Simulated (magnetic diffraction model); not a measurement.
# Magnetic neutron pattern of YbMg

Space group Pm-3m (no. 221), a = 3.7780 Å.

```csv
site,atom,x,y,z
1b,Yb,1/2,1/2,1/2
1a,Mg,0,0,0
```

The compound is invented for this exercise: a known structure type with other elements, its cell scaled to their sizes and not relaxed.

Only Yb is taken to order (form factors of Yb3+); orders and moment sizes are assumed, and not adapted to the symmetry. Radiation: neutrons of λ = 4.2 Å, 1.5° to 80°; isotropic B of 0.47 Å² (Yb) and 0.77 Å² (Mg). The intensities are simulated: I ∝ L Σ (|F_N|² + |F_M⊥|²) for unpolarised neutrons, with F_M = 2.695 fm/μB × Σ f(s) S exp(2πi Q·r) exp(−B s²) at Q = H ± k (one set where k and −k are equivalent), only the part normal to Q counting and L = 1/(sin²θ cos θ). For a modulated order the moment at position r is S exp(−2πi k·r) + c.c., with S = m/2 for a sine wave of amplitude m and S = m(u + iv)/2 for moments turning in a plane, u and v being orthogonal unit vectors in it; the phase factor of the sum at Q = H + k is then exp(2πi H·r). Form factors are spin-only for 3d ions and dipole or tabulated for f ions, scattering lengths are Sears's of 1992, and absorption is left out. A label names one of the reflections at its angle. The strongest nuclear line in the range is 100, and lines under 0.2 are left out.

Assume the order k = (0 0 1/3), moments turning in the plane of [010] and [001], 2.7 μB on Yb.

Q: Where does magnetic intensity appear, and how strong is it?

| 2θ (°) | index | nuclear | magnetic |
| --- | --- | --- | --- |
| 21.36 | (0 0 1/3) | 0.0 | 67.0 |
| 43.50 | (0 0 2/3) | 0.0 | 17.0 |
| 67.54 | (1 0 0) | 100.0 | 0.0 |
| 71.74 | (1 0 1/3) | 0.0 | 41.4 |

The strongest magnetic line in the range is (0 0 1/3) at 21.36° (67.0). On top of the Lorentz factor, which all lines share, magnetic lines fade with angle because f falls: for Yb3+ it is 0.97, 0.88, 0.76 and 0.51 at sin θ/λ = 0.1, 0.2, 0.3 and 0.5 Å⁻¹, while nuclear lengths stay constant. The order has no net moment.

[Logs are printed without paths, hosts, clocks, repeated set-up lines and the standing remarks that a program may print on its own settings, such as how far it seeks lower states.]
